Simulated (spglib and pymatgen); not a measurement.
## HfCuSiAs: one structure

The cell below is in an arbitrary setting: basis, origin, orientation and order of atoms are not standard.

```
CELL_PARAMETERS angstrom
      3.65463     3.65463    -9.57147
      0.00000     3.65463     9.57147
      0.00000     0.00000     9.57147
ATOMIC_POSITIONS crystal
  As 0.97014 0.08305 0.67649
  As 0.47014 0.08305 0.53947
  Cu 0.97014 0.58305 0.35798
  Cu 0.47014 0.58305 0.85798
  Hf 0.97014 0.08305 0.13800
  Hf 0.47014 0.08305 0.07796
  Si 0.97014 0.58305 0.85798
  Si 0.47014 0.58305 0.35798
```

Problem. Determine the space group and list the independent atoms.

Solution. Tetragonal, point group 4/mmm, Pearson symbol tP8; the primitive cell holds 8 atoms. Sites, in one of the equivalent choices of origin:

Space group P4/nmm, origin choice 1 (No. 129); a = 3.6546 Å, b = 3.6546 Å, c = 9.5715 Å, α = 90.00°, β = 90.00°, γ = 90.00°

```csv
atom,site,symmetry,x,y,z
Hf,2c,4mm,0.5000,0.0000,0.2200
Si,2a,-4m2,0.0000,0.0000,0.0000
Cu,2b,-4m2,0.5000,0.5000,0.5000
As,2c,4mm,0.0000,0.5000,0.3185
```

The structure is the DFT-relaxed one (GGA, GGA+U or r2SCAN) of Materials Project entry mp-1079332. By spglib and pymatgen, symprec 0.01 Å.
